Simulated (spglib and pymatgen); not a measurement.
# Ba: a form to analyse

```
Ba
1.0
    0.00000     3.23266     3.23266
    3.23266     0.00000     3.23266
    3.23266     3.23266     0.00000
Ba
1
Cartesian
  0.00000   0.00000   0.00000
```

Task: Give the reciprocal lattice vectors (with 2π) and the volume of the Brillouin zone.

Result: rows in 1/Å:
```
-0.9718   0.9718   0.9718
 0.9718  -0.9718   0.9718
 0.9718   0.9718  -0.9718
```

Zone volume 3.671 Å⁻³.

Task: Reduce the Γ-centred 10×10×10 Monkhorst–Pack mesh by symmetry and time reversal: how many points are left?

Result: 47 of 1000.

The structure is the DFT-relaxed one (GGA, GGA+U or r2SCAN) of Materials Project entry mp-10679. Worked out with spglib and pymatgen to 0.01 Å.
